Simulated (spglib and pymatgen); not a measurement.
```cif
data_Cr4Li4O16Sn4
_chemical_formula_sum 'Li4 Cr4 Sn4 O16'
_space_group_name_H-M_alt 'Imma'
_space_group_IT_number 74
_space_group_name_Hall '-I 2b 2'
_cell_length_a 5.93697
_cell_length_b 6.22117
_cell_length_c 8.53264
_cell_angle_alpha 90.000
_cell_angle_beta 90.000
_cell_angle_gamma 90.000
loop_
_atom_site_label
_atom_site_type_symbol
_atom_site_symmetry_multiplicity
_atom_site_Wyckoff_symbol
_atom_site_fract_x
_atom_site_fract_y
_atom_site_fract_z
_atom_site_occupancy
Li1 Li 4 e 0.00000 0.25000 0.37340 1
Cr1 Cr 4 d 0.25000 0.25000 0.75000 1
Sn1 Sn 4 a 0.00000 0.00000 0.00000 1
O1 O 8 h 0.00000 0.53216 0.24042 1
O2 O 8 i 0.23392 0.75000 0.01288 1
```

### Question
Compute the powder pattern for neutron radiation (λ = 1.5401 Å).

### Answer
Simulated powder pattern, neutron, λ = 1.5401 Å (kinematic, ideal powder, no thermal factors, coherent scattering alone; the 30 strongest lines at most, above 1 %, up to 2θ = 90°):

| 2θ (°) | d (Å) | I/Imax (%) | hkl |
|---|---|---|---|
| 17.62 | 5.027 | 31 | (011) |
| 18.18 | 4.873 | 38 | (101) |
| 34.16 | 2.622 | 4.9 | (121) |
| 35.68 | 2.513 | 18 | (022) |
| 36.85 | 2.437 | 18 | (202) |
| 42.03 | 2.148 | 100 | (220) |
| 42.32 | 2.133 | 50 | (004) |
| 55.02 | 1.667 | 11 | (231) |
| 55.80 | 1.646 | 4.4 | (015) |
| 56.00 | 1.640 | 4.8 | (105) |
| 56.06 | 1.639 | 8.7 | (321) |
| 59.35 | 1.555 | 19 | (040) |
| 61.17 | 1.513 | 80 | (224) |
| 62.51 | 1.484 | 21 | (400) |
| 62.63 | 1.482 | 7.7 | (141) |
| 63.70 | 1.459 | 6.7 | (233) |
| 64.12 | 1.451 | 8.1 | (125) |
| 64.66 | 1.440 | 7.1 | (323) |
| 64.69 | 1.439 | 4.6 | (215) |
| 65.50 | 1.423 | 5.7 | (411) |
| 71.94 | 1.311 | 6.5 | (242) |
| 73.80 | 1.283 | 4.5 | (206) |
| 74.10 | 1.278 | 9.3 | (422) |
| 75.58 | 1.257 | 33 | (044) |
| 77.43 | 1.231 | 8.5 | (051) |
| 78.40 | 1.218 | 37 | (404) |
| 79.49 | 1.204 | 17 | (235) |
| 80.36 | 1.193 | 13 | (325) |
| 81.80 | 1.176 | 6.2 | (501) |
| 88.64 | 1.102 | 4.5 | (415) |

Coordinates from mp-756864 of the Materials Project (computed, not measured). (spglib and pymatgen; tolerance 0.01 Å.)
